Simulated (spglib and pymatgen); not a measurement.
Space group Fm-3m (No. 225); a = b = c = 8.410 Å, α = β = γ = 90.00°

```csv
atom,site,symmetry,x,y,z
Ba,8c,-43m,0.2500,0.2500,0.2500
Er,4b,m-3m,0.5000,0.5000,0.5000
Ru,4a,m-3m,0.0000,0.0000,0.0000
O,24e,4m.m,0.0000,0.0000,0.2363
```

### Question
Generate every atomic position in the conventional cell.

### Answer
40 atoms, in fractional coordinates:

```json
[
 {"atom": "Ba", "x": "0.2500", "y": "0.2500", "z": "0.2500"},
 {"atom": "Ba", "x": "0.2500", "y": "0.2500", "z": "0.7500"},
 {"atom": "Ba", "x": "0.2500", "y": "0.7500", "z": "0.2500"},
 {"atom": "Ba", "x": "0.2500", "y": "0.7500", "z": "0.7500"},
 {"atom": "Ba", "x": "0.7500", "y": "0.2500", "z": "0.2500"},
 {"atom": "Ba", "x": "0.7500", "y": "0.2500", "z": "0.7500"},
 {"atom": "Ba", "x": "0.7500", "y": "0.7500", "z": "0.2500"},
 {"atom": "Ba", "x": "0.7500", "y": "0.7500", "z": "0.7500"},
 {"atom": "Er", "x": "0.0000", "y": "0.0000", "z": "0.5000"},
 {"atom": "Er", "x": "0.0000", "y": "0.5000", "z": "0.0000"},
 {"atom": "Er", "x": "0.5000", "y": "0.0000", "z": "0.0000"},
 {"atom": "Er", "x": "0.5000", "y": "0.5000", "z": "0.5000"},
 {"atom": "Ru", "x": "0.0000", "y": "0.0000", "z": "0.0000"},
 {"atom": "Ru", "x": "0.0000", "y": "0.5000", "z": "0.5000"},
 {"atom": "Ru", "x": "0.5000", "y": "0.0000", "z": "0.5000"},
 {"atom": "Ru", "x": "0.5000", "y": "0.5000", "z": "0.0000"},
 {"atom": "O", "x": "0.0000", "y": "0.0000", "z": "0.2363"},
 {"atom": "O", "x": "0.0000", "y": "0.0000", "z": "0.7637"},
 {"atom": "O", "x": "0.0000", "y": "0.2363", "z": "0.0000"},
 {"atom": "O", "x": "0.0000", "y": "0.2637", "z": "0.5000"},
 {"atom": "O", "x": "0.0000", "y": "0.5000", "z": "0.2637"},
 {"atom": "O", "x": "0.0000", "y": "0.5000", "z": "0.7363"},
 {"atom": "O", "x": "0.0000", "y": "0.7363", "z": "0.5000"},
 {"atom": "O", "x": "0.0000", "y": "0.7637", "z": "0.0000"},
 {"atom": "O", "x": "0.2363", "y": "0.0000", "z": "0.0000"},
 {"atom": "O", "x": "0.2363", "y": "0.5000", "z": "0.5000"},
 {"atom": "O", "x": "0.2637", "y": "0.0000", "z": "0.5000"},
 {"atom": "O", "x": "0.2637", "y": "0.5000", "z": "0.0000"},
 {"atom": "O", "x": "0.5000", "y": "0.0000", "z": "0.2637"},
 {"atom": "O", "x": "0.5000", "y": "0.0000", "z": "0.7363"},
 {"atom": "O", "x": "0.5000", "y": "0.2363", "z": "0.5000"},
 {"atom": "O", "x": "0.5000", "y": "0.2637", "z": "0.0000"},
 {"atom": "O", "x": "0.5000", "y": "0.5000", "z": "0.2363"},
 {"atom": "O", "x": "0.5000", "y": "0.5000", "z": "0.7637"},
 {"atom": "O", "x": "0.5000", "y": "0.7363", "z": "0.0000"},
 {"atom": "O", "x": "0.5000", "y": "0.7637", "z": "0.5000"},
 {"atom": "O", "x": "0.7363", "y": "0.0000", "z": "0.5000"},
 {"atom": "O", "x": "0.7363", "y": "0.5000", "z": "0.0000"},
 {"atom": "O", "x": "0.7637", "y": "0.0000", "z": "0.0000"},
 {"atom": "O", "x": "0.7637", "y": "0.5000", "z": "0.5000"}
]
```

The structure is the DFT-relaxed one (GGA, GGA+U or r2SCAN) of Materials Project entry mp-6621. Worked out with spglib and pymatgen to 0.01 Å.
